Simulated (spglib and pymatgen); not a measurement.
Y₂Mn₃Si₅ structure problem

A powder of Y2Mn3Si5 is tetragonal.

Simulated powder pattern, Fe Kα, λ = 1.93735 Å (kinematic, ideal powder, no thermal factors, no anomalous dispersion; the 18 strongest lines at most, above 1 %, up to 2θ = 90°):

```csv
2θ (°),I/Imax (%)
31.30,15
33.49,16
39.51,100
41.42,27
44.12,38
48.08,42
48.17,41
49.06,80
51.89,80
52.73,17
58.76,14
62.86,20
63.18,25
68.09,17
74.26,17
81.08,17
81.23,23
82.87,20
```

Task: Assign Miller indices and find the cell.

Result: Centring P, a = b = 10.633 Å, c = 5.479 Å, α = β = γ = 90.00°. Lines: 31.30° (211), 33.49° (310), 39.51° (311), 41.42° (002), 44.12° (410), 48.08° (420), 48.17° (212), 49.06° (411), 51.89° (222), 52.73° (421), 58.76° (520), 62.86° (521), 63.18° (332), 68.09° (531), 74.26° (313), 81.08° (413), 81.23° (602), 82.87° (701). The structure behind the pattern has space group P4/mnc (No. 128); the lines alone need not fix it.

The structure is the DFT-relaxed one (GGA, GGA+U or r2SCAN) of Materials Project entry mp-1198388. (spglib and pymatgen; tolerance 0.01 Å.)
